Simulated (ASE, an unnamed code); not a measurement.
Si (diamond structure), cell Si64, started from the crystal [in the run: it stayed crystalline; mean temperature 830 K (target 840 K); density 2.19 g/cm³, volume +6 % from the start crystal's; mean pressure -1.5 GPa against a target of 0], 840 K. 24 frames were taken from MD with PBE (unnamed code) and computed both with PBE and with the machine-learned potential CHGNet 0.3.0 (ASE).

| Item | Value |
|---|---|
| plane-wave cutoff | 420 eV |
| k-points | Γ only |
| Fermi-Dirac width | 0.072 eV |
| spin | not polarised; no spin-orbit coupling |

The cell was prepared with CHGNet: settle: 1200 steps of 2.0 fs, 840 K, Langevin with a Berendsen-type barostat every 10 steps; hold: 300 steps, 840 K, NVT (Langevin) at the mean cell. DFT then ran 330 Langevin steps, with the cell rescaled towards the target pressure between stages. The cell wasn't fully relaxed to the target pressure: the run's mean is -1.5 GPa. A crystal that survives a few picoseconds in a small periodic cell needn't be the stable phase at this temperature. On the run's last frame a denser k-mesh moved the forces by 0.041 eV/Å rms, the static pressure by -0.49 GPa and the free energy by -100 meV/atom, which is about how far such values are converged. Warnings of the run: stress scf threshold loose, symmetry auto disabled.

Task: Estimate the errors of the potential against DFT for these frames.

Result: 
```json
{
  "rms force component in DFT": "0.94 eV/Å",
  "rms force difference, CHGNet less DFT": "0.440 eV/Å",
  "relative_force_difference": "47 %",
  "slope of CHGNet against DFT forces": "0.55",
  "rms_difference_of_relative_energies": "3.0 meV/atom",
  "spread of DFT energies over the frames": "7.6 meV/atom",
  "static pressure, CHGNet less DFT": "+0.99 GPa"
}
```
Forces are off by 47 % of their rms size; a slope under 1 means that the potential is too soft. The potential was trained on another code's PBE and PBE+U relaxation paths of database crystals (MPtrj), so part of the difference is that of settings: a denser k-mesh moves the DFT forces of one frame by 0.041 eV/Å rms and its pressure by -0.49 GPa.
